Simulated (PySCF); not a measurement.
Gas-phase reaction: 4 PH3 + P2 → 6 PH2

Method: PySCF energies plus ideal-gas RRHO corrections (1 bar). † marks an energy on the PBE0/def2-TZVP geometry and frequencies; other levels use their own. CCSD(T) freezes the core. 6-31G* has spherical d functions here. Open shells (unrestricted): PH2 (multiplicity 2); the rest are closed-shell singlets. B3LYP is the form with VWN-RPA correlation. PH2: computed as isolated molecules; such fragments, hydroxides, amides, oligomers or adducts are transient or little studied in the gas. CCSD(T) isn't extrapolated to the basis-set limit; its ΔH°(298 K) is 565.7 kJ in def2-SVP and 596.3 kJ in def2-TZVPP. The harmonic model lacks anharmonicity and excited electronic states, which grow with temperature; levels with a mode under 35 cm⁻¹ are left out.

ΔH° and ΔS° at 298 K: B3LYP/def2-TZVP† 567 kJ, 217 J/K; BLYP/def2-TZVP† 580 kJ, 217 J/K; CCSD(T)/def2-SVP† 566 kJ, 217 J/K; CCSD(T)/def2-TZVPP† 596 kJ, 217 J/K; HF/6-31G* 272 kJ, 218 J/K; PBE/def2-SVP 599 kJ, 217 J/K.

With the heat capacities included, give log10 K (1 bar) at 500, 600, 1200, 1400, 2500 K from B3LYP/def2-TZVP†, BLYP/def2-TZVP†, CCSD(T)/def2-SVP†, CCSD(T)/def2-TZVPP†, HF/6-31G*, PBE/def2-SVP.


```tsv
T (K)	B3LYP/def2-TZVP†	BLYP/def2-TZVP†	CCSD(T)/def2-SVP†	CCSD(T)/def2-TZVPP†	HF/6-31G*	PBE/def2-SVP
500	-47.7	-49.1	-47.6	-50.8	-16.9	-51.1
600	-37.8	-39.0	-37.7	-40.4	-12.1	-40.7
1200	-13.0	-13.6	-13.0	-14.3	0.0	-14.5
1400	-9.5	-10.0	-9.5	-10.6	1.7	-10.8
2500	-0.4	-0.7	-0.4	-1.0	6.0	-1.1
```
